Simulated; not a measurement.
# LiSc (hypothetical, P4/mmm): thermal expansion from first principles

Wanted: α(T), C_P(T) and B(T) of LiSc (hypothetical) in the quasi-harmonic approximation. The crystal structure is hypothetical: it was made by swapping elements on a known structure type.

Calculated with an electronic-structure code; DFT PBEsol, scalar-relativistic, plane waves, PAW.

## 1. The starting structure

Symmetry: Pm-3m, No. 221, cubic system. Conventional cell: a = 3.308 Å, b = 3.308 Å, c = 3.308 Å, α = 90.00°, β = 90.00°, γ = 90.00°. Sc has 8 Li at 2.87 Å nearest. Nearest to Li lie 8 Sc at 2.87 Å. Farther neighbours are not listed. That group holds within 0.01 Å; judged at 0.001 Å it is P4/mmm (No. 123).

## 2. A first coarse run

Before spending time, one coarse run tells the gap and the pressure of the starting cell.

Input file input.yaml:

```yaml
crystal:
  lattice:
    - [3.30546, 0.0, 0.0]
    - [0.0, 3.30546, 0.0]
    - [0.0, 0.0, 3.31439]
  atoms:
    - { symbol: Sc, position: [0.5, 0.5, 0.5] }
    - { symbol: Li, position: [0.0, 0.0, 0.0] }
kpoints:
  mp_grid: { grid: [6, 6, 6] }
hamiltonian:
  xc: pbesol
scf:
  occupations: { method: gaussian, width: 0.1 }
output:
  forces: true
  stress: true
  eigenvalues: true
```

On the command line:

```sh
$ dft run input.yaml --threads 4 --pin off --max-ram 8192MiB --backend cpu --events-out ev --progress --plain --runs-dir out
```

Numbers of over 12 decimals in the logs are rounded to 6 here.

What it wrote:

```text
Engine: dft, aarch64-unknown-linux-gnu
Pseudopotentials: kind: paw
Pseudopotential: Sc, paw, valence charge 11, recommended cutoff 420 eV (normal), Sc.paw
Pseudopotential: Li, paw, valence charge 3, recommended cutoff 420 eV (normal), Li.paw
Functional definition: PBEsol
  exchange = pbesol_x
  correlation = pbesol_c
Crystal: 2 atoms, lattice volume = 36.213 Å³
Basis set: ecut = 420 eV, 739 PW (Γ), exchange–correlation on 48×48×48 points (8 copies of the dense FFT grid, shifted against one another)
Bands: 11, of which v1, the nominal top of the filled ones, is band 7 counted from 1 (6 counted from 0)
Symmetry: 16 space group operations
Space group: P4/mmm (ITA 123), of the structure as read, at distance tolerance 3.3e-5 Å
k-points: 40 of 216
Non-local potential: Sc, projectors of the file, l = 0: 3, l = 1: 2, l = 2: 3, l = 3: 1
Non-local potential: Li, projectors of the file, l = 0: 3, l = 1: 2, l = 2: 1
PAW form: soft (Blöchl's): semilocal exchange-correlation on the pseudo side does not see the compensation charge
PAW frozen core: Sc, regenerated for the run's functional, and the local potential with it (the file was generated under x = pbe(κ = 0.804, μ = 0.219515), c = pbe(β = 0.066725))
PAW one-centre angular grid: Sc, 590 points (default); XC on 64 Gauss nodes
PAW one-centre angular grid: Li, 110 points (default); XC on 64 Gauss nodes
Initial density: superposition of atomic densities (neutral atoms: chi_scale 0, normalization atom), corrected by the library's trained network
Initial wavefunctions: pseudopotential atomic-orbital guess
Functional: x = pbesol(κ = 0.804, μ = 0.123457), c = pbesol(β = 0.046)
SCF iter   1: F=—  HF=-2313.815891 eV  |F-HF|=—  |Δ(HF+E_count)|=         —  Δρ=3.68e-3  dr2=4.43e-3  ethr=1.77e-3  ⟨swp⟩=4.0  Hψ=2145  notcnv=0
preconditioner: auto → none  [metal: Δε(μ)=0.051 eV  Ē_g=3.050 eV  σ=0.100 eV  W_gap=0.28  n_scr=6 (ndim 8)  ℏωp=12.3 eV  f_vac=0.000  D(μ)=2.50/eV (n_scr^D=26)  sad-step TF]
SCF iter   2: F=—  HF=-2313.813899 eV  |F-HF|=—  |Δ(HF+E_count)|=   1.99e-3  Δρ=1.47e-3  dr2=6.70e-4  ethr=3.16e-5  ⟨swp⟩=2.3  Hψ=1021  notcnv=0
SCF iter   3: F=—  HF=-2313.813631 eV  |F-HF|=—  |Δ(HF+E_count)|=   2.68e-4  Δρ=4.94e-4  dr2=9.80e-5  ethr=4.78e-6  ⟨swp⟩=2.4  Hψ=619  notcnv=0
SCF iter   4: F=—  HF=-2313.813605 eV  |F-HF|=—  |Δ(HF+E_count)|=   2.56e-5  Δρ=1.31e-4  dr2=6.27e-6  ethr=7.00e-7  ⟨swp⟩=2.9  Hψ=740  notcnv=0
SCF iter   5: F=—  HF=-2313.813604 eV  |F-HF|=—  |Δ(HF+E_count)|=   8.85e-7  Δρ=2.52e-5  dr2=2.09e-7  ethr=4.48e-8  ⟨swp⟩=2.5  Hψ=609  notcnv=0
SCF iter   6: F=-2313.813604 eV  HF=-2313.813604 eV  |F-HF|=2.18e-10  |Δ(HF+E_count)|=   5.69e-9  Δρ=1.76e-6  dr2=8.39e-10  ethr=7.14e-10  ⟨swp⟩=4.0  Hψ=1794  notcnv=0
SCF 1 converged in 6 iterations: F = -2313.813604 eV  dr2 = 8.39e-10
  greatest PAW one-centre occupation: 1.000 electrons in one spin orbital (limit 2), on the Li atom at site 1 (counted from 0), in its partial waves of l = 0
SCF converged after 6 iterations
Free energy (F): -2313.813604 eV
Harris-Foulkes:  -2313.813604 eV  (|F-HF|=2.18e-10)
Internal energy: -2313.801095 eV  (E = F + TS)
E sigma→0 (E₀):  -2313.807350 eV
Entropy (-TS):   -0.012509 eV (-6.255 meV/atom)
Fermi energy:    7.222315 eV
--- Per-component energies (eV) ---
  E_band       = -259.819550
  E_kinetic    = 283.689023
  E_local      = -1006.551633  (includes V_loc(G=0)·N_el)
  E_nonlocal   = 51.953460
  E_hartree    = 340.369612
  E_xc         = -113.713119
  E_vxc        = -141.999058  (∫ρ·V_xc dr)
  E_paw        = -951.807520  (= ΣΔE_a)
  E_vpaw       = -127.649969  (= ΣTr[D̂ρ^β])
  E_aug_tail   = 0.000026  (compensation charges beyond the density's cutoff)
  E_ewald      = -917.869968
  E_core_change = 0.129025  (= ΣΔE_core)
  E_smearing   = -0.012509  (= −TS)
  E_closure    = -0.000000  (closes the sum)
  Σ components = -2313.813604   (vs F -2313.813604, Δ=0.00e0)
--- Forces (eV/Å), atoms counted from 1 ---
  atom   1  Sc     0.00000000    -0.00000000    -0.00000000
  atom   2  Li    -0.00000000     0.00000000     0.00000000
  max |Σ_I F_I| component: 5.33e-29 eV/Å
--- Stress (GPa, compression-positive) ---
        5.985794       0.000000      -0.000000
        0.000000       5.985794       0.000000
       -0.000000       0.000000       5.905601
  P = ⅓ Tr σ = 5.9591 GPa (59.591 kbar)
--- Band table (eV; the first three rows and the last of 40) ---
  k-point 0: bands = [... 3 lower, -20.7621, -20.7621, 2.4805, 7.1804, 7.1804, 10.2775, 10.2775, 10.2868]
  k-point 1: bands = [... 3 lower, -20.7578, -20.7578, 2.8389, 7.1792, 7.3063, 9.8173, 9.8173, 10.3165]
  k-point 2: bands = [... 3 lower, -20.7493, -20.7493, 3.7490, 6.8576, 7.5801, 9.1514, 9.1514, 10.3766]
  k-point 39: bands = [... 3 lower, -20.9104, -20.9071, 6.3178, 6.3270, 6.3270, 11.0912, 11.1025, 12.3064]
```

Elapsed: 0.69 s, on 4 threads of Arm Neoverse N1, shared host; peak memory 0.35 GiB; 1.9 s of CPU time.

Numbers from this step:

- pressure: 5.959 GPa
- volume per atom: 18.11 Å³
- gap on the k-mesh: 0 eV

The start is under 6.0 GPa at this level and looks like a metal on this mesh.

## 3. Finding the static equilibrium

Phonons are second derivatives about a minimum, so cell and atoms are relaxed first, inside the symmetry of the start.

input.yaml, the sections that differ from step 2:

```yaml
kpoints:
  mp_grid: { grid: [12, 12, 12] }
output:
  forces: true
  stress: true
  eigenvalues: true
  write_density: true
  write_potential: true
  elf: true
  volumetric_format: npy
relax:
  adjacent_minimum: "off"
  f_tol: 0.005
  max_steps: 80
  cell: { stress_tol: 0.05 }
# crystal, hamiltonian, scf: as in step 2
```

What it wrote:

```text
[...]
Crystal: 2 atoms, lattice volume = 36.213 Å³
Basis set: ecut = 420 eV, 739 PW (Γ), exchange–correlation on 48×48×48 points (8 copies of the dense FFT grid, shifted against one another)
Bands: 11, of which v1, the nominal top of the filled ones, is band 7 counted from 1 (6 counted from 0)
Symmetry: 16 space group operations
[...]
k-points: 196 of 1728
[...]
SCF iter   1: F=—  HF=-2313.829915 eV  |F-HF|=—  |Δ(HF+E_count)|=         —  Δρ=4.28e-3  dr2=6.71e-3  ethr=1.77e-3  ⟨swp⟩=4.0  Hψ=10584  notcnv=0
[...]
SCF iter   6: F=-2313.826919 eV  HF=-2313.826919 eV  |F-HF|=7.59e-10  |Δ(HF+E_count)|=  6.29e-10  Δρ=2.53e-6  dr2=2.33e-9  ethr=7.14e-10  ⟨swp⟩=7.0  Hψ=12528  notcnv=0
SCF 1 converged in 6 iterations: F = -2313.826919 eV  dr2 = 2.33e-9
[...]
relax step   1: F+E_penalty+E_count = -2313.82691924 eV  Δ(F+E_penalty+E_count) = +0.000e0 eV  max|allowed force component| = 6.360e-29 eV/Å  Δτ_max = 0.0000 Å  P = +5.996 GPa  Ω = 36.213 Å³  (6 SCF iters, dr2 threshold 1.00e-7 eV, accepted)
Crystal: 2 atoms, lattice volume = 41.743 Å³
Basis set: ecut = 420 eV, 799 PW (Γ), exchange–correlation on 48×48×48 points (8 copies of the dense FFT grid, shifted against one another)
[...]
iter 1 solved again at ethr=8.62e-5 eV; its pass at ethr=3.10e-3 eV (dr2=1.21e-2 eV) is discarded
[...]
SCF iter   6: F=-2313.908901 eV  HF=-2313.908901 eV  |F-HF|=8.82e-11  |Δ(HF+E_count)|=   9.24e-9  Δρ=1.15e-6  dr2=3.12e-10  ethr=2.56e-10  ⟨swp⟩=4.0  Hψ=10518  notcnv=0
SCF 2 converged in 6 iterations: F = -2313.908901 eV  dr2 = 3.12e-10
relax step   2: F+E_penalty+E_count = -2313.90890130 eV  Δ(F+E_penalty+E_count) = -8.198e-2 eV  max|allowed force component| = 1.898e-29 eV/Å  Δτ_max = 0.0000 Å  P = -0.549 GPa  Ω = 41.743 Å³  energy of the carried Pulay correction = -3.106e-4 eV  (6 SCF iters, dr2 threshold 2.00e-7 eV, accepted)
Crystal: 2 atoms, lattice volume = 41.215 Å³
[...]
SCF iter   4: F=-2313.909982 eV  HF=-2313.909982 eV  |F-HF|=5.80e-9  |Δ(HF+E_count)|=   9.85e-8  Δρ=6.78e-6  dr2=1.58e-8  ethr=1.43e-9  ⟨swp⟩=8.0  Hψ=14210  notcnv=0
SCF 3 converged in 4 iterations: F = -2313.909982 eV  dr2 = 1.58e-8
relax step   3: F+E_penalty+E_count = -2313.90998197 eV  Δ(F+E_penalty+E_count) = -1.081e-3 eV  max|allowed force component| = 1.578e-30 eV/Å  Δτ_max = 0.0000 Å  P = -0.085 GPa  Ω = 41.215 Å³  energy of the carried Pulay correction = -2.840e-4 eV  (4 SCF iters, dr2 threshold 2.00e-7 eV, accepted)
[...]
relax step   4: F+E_penalty+E_count = -2313.91001399 eV  Δ(F+E_penalty+E_count) = -3.202e-5 eV  max|allowed force component| = 6.305e-30 eV/Å  Δτ_max = 0.0000 Å  P = +0.002 GPa  Ω = 41.119 Å³  energy of the carried Pulay correction = -2.791e-4 eV  (4 SCF iters, dr2 threshold 2.77e-8 eV, accepted)
[...]
SCF iter   6: F=-2313.910214 eV  HF=-2313.910214 eV  |F-HF|=1.36e-12  |Δ(HF+E_count)|=  9.55e-12  Δρ=6.35e-8  dr2=2.09e-12  ethr=1.00e-12  ⟨swp⟩=4.0  Hψ=7204  notcnv=0
SCF 5 converged in 6 iterations: F = -2313.910214 eV  dr2 = 2.09e-12
relax step   5: F+E_penalty+E_count = -2313.91021429 eV  Δ(F+E_penalty+E_count) = -2.003e-4 eV  max|allowed force component| = 6.163e-33 eV/Å  Δτ_max = 0.0000 Å  P = -0.002 GPa  Ω = 41.119 Å³  stress off target by 1.56e-2 GPa  SCF on the basis re-selected at this cell (its energy is not comparable with the rows above)  (6 SCF iters)
basis re-selected at this cell: Δ(F+E_penalty+E_count) = -2.003e-4 eV, ΔP = -0.005 GPa vs the last step (what re-selecting the basis moved, of the pressure what is left beyond the Pulay correction that the steps carried, after the strain that the cell walked since its last selection, with what the two solves' SCF thresholds leave and, on support functions, any second-order correction that the steps lacked; it is no m [...]
SCF converged after 6 iterations
Free energy (F): -2313.910214 eV
[...]
Internal energy: -2313.894550 eV  (E = F + TS)
E sigma→0 (E₀):  -2313.902382 eV
Entropy (-TS):   -0.015665 eV (-7.832 meV/atom)
Fermi energy:    6.114682 eV
[...]
--- Stress (GPa, compression-positive) ---
        0.004354      -0.000000       0.000000
       -0.000000       0.004354       0.000000
        0.000000       0.000000      -0.015567
  P = ⅓ Tr σ = -0.0023 GPa (-0.023 kbar)
--- Band table (eV; the first three rows and the last of 196) ---
  k-point 0: bands = [... 3 lower, -22.2384, -22.2384, 1.5376, 6.1046, 6.1048, 8.7145, 8.7145, 8.7174]
  k-point 1: bands = [... 3 lower, -22.2377, -22.2377, 1.6228, 6.1059, 6.1329, 8.6038, 8.6038, 8.7239]
  k-point 2: bands = [... 3 lower, -22.2358, -22.2358, 1.8710, 6.0843, 6.2120, 8.3399, 8.3399, 8.7420]
  k-point 195: bands = [... 3 lower, -22.3334, -22.3326, 5.3814, 5.3845, 5.3845, 9.3996, 9.4031, 10.5231]
--- Relaxed structure (4 steps of the walk, 4 accepted, 1 SCFs on fresh bases) ---
  F+E_penalty+E_count = -2313.91021429 eV   max|allowed force component| = 6.163e-33 eV/Å   (the final SCF, on the basis selected at the relaxed cell)
  cell:  # Å, volume = 41.1194 Å³
    - [3.450428, 0, 0]
    - [0, 3.450428, 0]
    - [0, 0, 3.453828]
  atoms:
    - { symbol: Sc, position: [0.5, 0.5, 0.500000] }
    - { symbol: Li, position: [0, 0, 0] }
```

Run time: 11 s. Hardware: 4 threads; peak memory 0.46 GiB; 42 s of CPU time.

Step by step:

| step | energy less that of the first step (eV) | largest force component (eV/Å) | pressure (GPa) | volume (Å³) |
| --- | --- | --- | --- | --- |
| 1 | 0.0000 | 0.0000 | 6.00 | 36.21 |
| 2 | -0.0820 | 0.0000 | -0.55 | 41.74 |
| 3 | -0.0831 | 0.0000 | -0.09 | 41.22 |
| 4 | -0.0831 | 0.0000 | 0.00 | 41.12 |
| 5* | -0.0833 | 0.0000 | 0.00 | 41.12 |

Relaxation steps marked * repeat the geometry before them on a plane-wave basis chosen anew for their cell, so energy and pressure can jump there.

The run keeps the 16 symmetry operations that it works with, so distortions that break them were not tested.

| conventional cell, symmetrised | before | after | change |
| --- | --- | --- | --- |
| a (Å) | 3.308 | 3.452 | +4.3 % |
| b (Å) | 3.308 | 3.452 | +4.3 % |
| c (Å) | 3.308 | 3.452 | +4.3 % |
| volume (Å³/atom) | 18.11 | 20.56 | +13.5 % |

Final coordinates:

```cif
data_structure
_symmetry_space_group_name_H-M 'P 1'
_symmetry_Int_Tables_number 1
_cell_length_a 3.4504
_cell_length_b 3.4504
_cell_length_c 3.4538
_cell_angle_alpha 90.000
_cell_angle_beta 90.000
_cell_angle_gamma 90.000
_cell_volume 41.12
loop_
_atom_site_label
_atom_site_type_symbol
_atom_site_fract_x
_atom_site_fract_y
_atom_site_fract_z
_atom_site_occupancy
Sc1 Sc 0.50000 0.50000 0.50000 1
Li2 Li 0.00000 0.00000 0.00000 1
```

This step gave:

```yaml
pressure: -0.002286 GPa
volume_per_atom: 20.56 Å³
```

Electrostatic potential energy in the ac plane at fractional y = 0.000, with atoms of Li within 0.2 Å of it. With pseudopotentials it is smooth inside the atoms' cores, unlike the true potential.

Ten even steps from '0' (-21 eV) to '9' (9 eV), each cell a mean:
```
00379999998620
13589999999752
66889999999876
88999999999998
99999999999999
99999999999999
99999999999999
99999999999999
99999999999999
99999999999999
77899999999887
23689999999853
00379999998630
00279999998610
```
Columns run along a (3.5 Å; values clipped at the 3rd and 97th percentile), rows up along c (3.5 Å). Atoms in or near the plane, at fractional coordinates: Li at (0.00, 0.00).

ELF in the ac plane at fractional y = 0.000, with atoms of Li within 0.2 Å of it. It is the smooth field of the valence electrons, not physical close to the nuclei.

Ten even steps from '0' (0.43 × 1e-1) to '9' (9.84 × 1e-1), each cell a mean:
```
98202577751038
53003567652003
00014566653100
11245555555321
55555443445555
77665432345667
77765322235677
77665332345667
55555433445555
12345555555432
00024566654100
32003567652002
97202577751038
99301577751059
```
Columns run along a (3.5 Å), rows up along c (3.5 Å). Atoms in or near the plane, at fractional coordinates: Li at (0.00, 0.00).

Valence density in the ac plane at fractional y = 0.000, with atoms of Li within 0.2 Å of it. It is the smooth field of the valence electrons, not physical close to the nuclei.

Ten steps, logarithmic in the rise over the least value, from '0' (0.1 e/Å³) to '9' (8.4 e/Å³), each cell a mean:
```
97400000000158
65200000000025
11000000000001
00000000000000
00000000000000
00000000000000
00000000000000
00000000000000
00000000000000
00000000000000
00000000000000
54100000000024
87400000000157
98510000000169
```
Columns run along a (3.5 Å), rows up along c (3.5 Å). Atoms in or near the plane, at fractional coordinates: Li at (0.00, 0.00).

The relaxation ends with a pressure of 0.00 GPa.

## 4. A second relaxation

The relaxation is run once more from where the first one ended, as the script does after a large change of volume or of the gap, with mesh and occupations reviewed.

input.yaml, the sections that differ from step 3:

```yaml
crystal:
  lattice:
    - [3.4504279118, 0.0, 0.0]
    - [0.0, 3.4504279118, 0.0]
    - [0.0, 0.0, 3.4538284693]
  atoms:
    - { symbol: Sc, position: [0.5, 0.5, 0.5] }
    - { symbol: Li, position: [0.0, 0.0, 0.0] }
output:
  forces: true
  stress: true
  eigenvalues: true
# kpoints, hamiltonian, scf, relax: as in step 3
```

What it wrote:

```text
[...]
Crystal: 2 atoms, lattice volume = 41.119 Å³
Basis set: ecut = 420 eV, 799 PW (Γ), exchange–correlation on 48×48×48 points (8 copies of the dense FFT grid, shifted against one another)
Bands: 11, of which v1, the nominal top of the filled ones, is band 7 counted from 1 (6 counted from 0)
Symmetry: 16 space group operations
[...]
k-points: 196 of 1728
[...]
k-point 195: bands = [... 3 lower, -22.3334, -22.3326, 5.3814, 5.3845, 5.3845, 9.3996, 9.4031, 10.5231]
--- Relaxed structure (1 steps of the walk, 1 accepted, 1 SCFs on fresh bases) ---
[...]
cell:  # Å, volume = 41.1194 Å³
    - [3.4504279118, 0.0, 0.0]
    - [0.0, 3.4504279118, 0.0]
    - [0.0, 0.0, 3.4538284693]
  atoms:
    - { symbol: Sc, position: [0.5, 0.5, 0.5] }
    - { symbol: Li, position: [0.0, 0.0, 0.0] }
[key lines of the parts left out:]
SCF converged after 4 iterations
Free energy (F): -2313.910214 eV
Fermi energy:    6.114684 eV
P = ⅓ Tr σ = -0.0023 GPa (-0.023 kbar)
```

It took 4.9 s on 4 threads; peak memory 0.46 GiB.

Little changed from the start: no atom moved by 0.005 Å and no cell edge by 0.1 %.

This step gave:

```
pressure : -0.002282 GPa
```

## 5. Tight relaxation

The relaxation is repeated with tighter thresholds on force and stress, since phonons are sensitive to what is left; a change of mesh or smearing in the input moves the cell too.

input.yaml, the sections that differ from step 4:

```yaml
scf:
  occupations: { method: methfessel_paxton, width: 0.2 }
relax:
  adjacent_minimum: "off"
  f_tol: 0.001
  max_steps: 60
  cell: { stress_tol: 0.01 }
# crystal, kpoints, hamiltonian, output: as in step 4
```

What it wrote:

```text
[...]
Crystal: 2 atoms, lattice volume = 41.119 Å³
Basis set: ecut = 420 eV, 799 PW (Γ), exchange–correlation on 48×48×48 points (8 copies of the dense FFT grid, shifted against one another)
Bands: 11, of which v1, the nominal top of the filled ones, is band 7 counted from 1 (6 counted from 0)
Symmetry: 16 space group operations
[...]
k-points: 196 of 1728
[...]
k-point 195: bands = [... 3 lower, -22.3286, -22.3282, 5.3868, 5.3880, 5.3880, 9.4071, 9.4085, 10.5322]
--- Relaxed structure (3 steps of the walk, 3 accepted, 1 SCFs on fresh bases) ---
[...]
cell:  # Å, volume = 41.0902 Å³
    - [3.450310, 0, 0.0]
    - [0, 3.450310, 0.0]
    - [0.0, 0.0, 3.451613]
  atoms:
    - { symbol: Sc, position: [0.5, 0.5, 0.5] }
    - { symbol: Li, position: [0.0, 0, 0.0] }
[key lines of the parts left out:]
SCF converged after 5 iterations
Free energy (F): -2313.903605 eV
Fermi energy:    6.121128 eV
P = ⅓ Tr σ = 0.0024 GPa (0.024 kbar)
```

The job ended after 8.6 s (4 threads; peak memory 0.46 GiB; 32 s of CPU time).

Little changed from the start: no atom moved by 0.005 Å and no cell edge by 0.1 %.

This step gave:

| Item | Value |
| --- | --- |
| pressure | 0.002435 GPa |
| volume per atom | 20.55 Å³ |

The residual pressure is 0.0024 GPa, small enough for phonons.

[end of part 1 of 3]

[Logs are printed without paths, hosts, clocks, repeated set-up lines and the standing remarks that a program may print on its own settings, such as how far it seeks lower states.]

[Hosts, paths, dates, database ids (printed as entryN), source tags and the programs' standing remarks are cut or masked in the printed files.]

[A step with changed settings may run another functional than the one named; its input shows which.]

[Pressures of single members of a volume series are the stress at the run's cutoff; with an incomplete basis they can lie off −dE/dV of the same runs, and they are not shown converged.]
